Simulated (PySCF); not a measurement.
Gas-phase reaction: 2 ZnH2 + 2 C3H4 (cyclic) = 2 ZnCH3 + C4H6 (butadiene)

Method: PySCF energies plus ideal-gas RRHO corrections (1 bar). † marks an energy on the PBE0/def2-TZVP geometry and frequencies; other levels use their own. MP2 and CCSD(T) freeze the core. Open shells (unrestricted): ZnCH3 (multiplicity 2); the rest are closed-shell singlets. Zn: all electrons, no relativistic terms. ZnH2, ZnCH3: computed as isolated molecules; such fragments, hydroxides, amides, oligomers or adducts are transient or little studied in the gas. MP2 isn't extrapolated to the basis-set limit; its ΔH°(298 K) is -309.1 kJ in def2-SVP and -325.4 kJ in def2-TZVPP. CCSD(T) isn't extrapolated to the basis-set limit; its ΔH°(298 K) is -322.8 kJ in def2-SVP and -337.7 kJ in def2-TZVPP. The harmonic model lacks anharmonicity and excited electronic states, which grow with temperature; levels with a mode under 35 cm⁻¹ are left out. Internal rotation in C4H6 (butadiene) is treated as a harmonic vibration of one conformer, which makes the entropy rough.

| level | ΔE electronic, kJ | ΔH°(298 K), kJ | ΔS°(298 K), J/K | ΔG°(2000 K), kJ |
|---|---|---|---|---|
| CCSD(T)/def2-SVP† | -366 | -323 | -101 | -108 |
| MP2/def2-SVP† | -352 | -309 | -101 | -94 |
| PBE/def2-SVP | -362 | -319 | -101 | -104 |
| PBE/def2-TZVP† | -372 | -329 | -101 | -114 |
| PBE0/def2-QZVP† | -380 | -337 | -101 | -122 |
| PBE0/def2-SVP† | -373 | -330 | -101 | -115 |
| PBE0/def2-TZVP | -382 | -339 | -101 | -124 |
ΔH° is lowest at PBE0/def2-TZVP and highest at MP2/def2-SVP†. No reference value is set beside these.
